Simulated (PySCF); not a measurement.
Gas-phase reaction: SiO + F2 = SiOF2

Energies from PySCF (xtb for GFN2), thermal terms from the rigid-rotor harmonic-oscillator model, ideal gas at 1 bar. † marks an energy on the PBE0/def2-TZVP geometry and frequencies; other levels use their own. MP2 freezes the core. 6-31G* has spherical d functions here. All species are closed-shell singlets. B3LYP is the form with VWN-RPA correlation. SiOF2: computed as isolated molecules; such fragments, hydroxides, amides, oligomers or adducts are transient or little studied in the gas. MP2 isn't extrapolated to the basis-set limit; its ΔH°(298 K) is -770.1 kJ in def2-SVP and -837.6 kJ in def2-TZVPP. The harmonic model lacks anharmonicity and excited electronic states, which grow with temperature; levels with a mode under 35 cm⁻¹ are left out.

```json
[
 {"level": "B3LYP/6-31G*", "ΔE electronic, kJ": "-745", "ΔH°(298 K), kJ": "-738", "ΔS°(298 K), J/K": "-136", "ΔG°(1000 K), kJ": "-603"},
 {"level": "B3LYP/def2-TZVP†", "ΔE electronic, kJ": "-788", "ΔH°(298 K), kJ": "-781", "ΔS°(298 K), J/K": "-136", "ΔG°(1000 K), kJ": "-646"},
 {"level": "BLYP/def2-TZVP†", "ΔE electronic, kJ": "-747", "ΔH°(298 K), kJ": "-740", "ΔS°(298 K), J/K": "-136", "ΔG°(1000 K), kJ": "-605"},
 {"level": "GFN2-xTB", "ΔE electronic, kJ": "-759", "ΔH°(298 K), kJ": "-751", "ΔS°(298 K), J/K": "-134", "ΔG°(1000 K), kJ": "-617"},
 {"level": "M06-2X/def2-TZVP†", "ΔE electronic, kJ": "-831", "ΔH°(298 K), kJ": "-825", "ΔS°(298 K), J/K": "-136", "ΔG°(1000 K), kJ": "-689"},
 {"level": "MP2/def2-SVP†", "ΔE electronic, kJ": "-777", "ΔH°(298 K), kJ": "-770", "ΔS°(298 K), J/K": "-136", "ΔG°(1000 K), kJ": "-635"},
 {"level": "PBE0/def2-SVP†", "ΔE electronic, kJ": "-757", "ΔH°(298 K), kJ": "-750", "ΔS°(298 K), J/K": "-136", "ΔG°(1000 K), kJ": "-615"},
 {"level": "ωB97M-V/def2-TZVP†", "ΔE electronic, kJ": "-798", "ΔH°(298 K), kJ": "-791", "ΔS°(298 K), J/K": "-136", "ΔG°(1000 K), kJ": "-656"},
 {"level": "ωB97X-V/def2-TZVP†", "ΔE electronic, kJ": "-806", "ΔH°(298 K), kJ": "-800", "ΔS°(298 K), J/K": "-136", "ΔG°(1000 K), kJ": "-664"}
]
```
ΔH° is lowest at M06-2X/def2-TZVP† and highest at B3LYP/6-31G*. No reference value is set beside these.
